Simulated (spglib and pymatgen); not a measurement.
Er2(Ni7B2)3: cubic, a = 10.6384 Å, b = 10.6384 Å, c = 10.6384 Å, α = 90.00°, β = 90.00°, γ = 90.00°.

Compute d for (122) and (210) and their interplanar angle.

d(122) = 3.546 Å, d(210) = 4.758 Å, angle between normals 53.4°; both lie in the zone [-2 4 -3].

Compute d for (302) and (232) and their interplanar angle.

d(302) = 2.951 Å, d(232) = 2.580 Å, angle between normals 47.7°; both lie in the zone [-6 -2 9].

Give the spacings of the planes (130) and (-1 2 -1) and the angle between them.

d(130) = 3.364 Å, d(-1 2 -1) = 4.343 Å, angle between normals 49.8°; both lie in the zone [-3 1 5].

The structure is the DFT-relaxed one (GGA, GGA+U or r2SCAN) of Materials Project entry mp-1193830. Worked out with spglib and pymatgen to 0.01 Å.
